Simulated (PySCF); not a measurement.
Be3, SMILES [Be]1[Be][Be]1.

Coordinates come from a B3LYP-D3(BJ)/def2-TZVPD optimisation.

Calculation: TDA-PBE/def2-TZVPD (PySCF).

Vertical excitations; the highest root listed may be one member of a degenerate set. Gas-phase values at a fixed geometry. State labels are in the subgroup C2v.

Computed UV-visible absorptions:
| state | symmetry | energy (eV) | λ (nm) | f | main pairs |
|---|---|---|---|---|---|
| S1 | B2 | 1.42 | 875 | 0.000 | HOMO−1→LUMO (degenerate set) |
| S2 | A2 | 1.42 | 875 | 0.000 | HOMO→LUMO (degenerate set) |
| S3 | A1 | 1.97 | 631 | 0.048 | HOMO−1→LUMO+1 (degenerate set) |
| S4 | B1 | 1.97 | 631 | 0.048 | HOMO→LUMO+1 (degenerate set) |
| S5 | B1 | 2.89 | 429 | 0.000 | HOMO→LUMO+2 50 %, HOMO−1→LUMO+3 50 % |
| S6 | A1 | 3.11 | 399 | 0.000 | HOMO−1→LUMO+2 48 %, HOMO→LUMO+3 48 % |
| S7 | A2 | 4.18 | 296 | 0.000 | HOMO→LUMO+4 50 %, HOMO−1→LUMO+5 50 % |
| S8 | B2 | 4.24 | 293 | 0.000 | HOMO→LUMO+5, HOMO−1→LUMO+4 (degenerate set) |
| S9 | A2 | 4.24 | 293 | 0.000 | HOMO−1→LUMO+5, HOMO→LUMO+4 (degenerate set) |
| S10 | B2 | 4.55 | 272 | 0.173 | HOMO−1→LUMO+4 34 %, HOMO→LUMO+5 34 %, HOMO−2→LUMO 32 % |
| T1 | B2 | 0.59 | 2090 | 0 | HOMO−1→LUMO (degenerate set) |
| T2 | A2 | 0.59 | 2090 | 0 | HOMO→LUMO (degenerate set) |
| T3 | B1 | 0.92 | 1350 | 0 | HOMO→LUMO+1 (degenerate set) |
| T4 | A1 | 0.92 | 1350 | 0 | HOMO−1→LUMO+1 (degenerate set) |
Triplets are in the Tamm–Dancoff approximation.
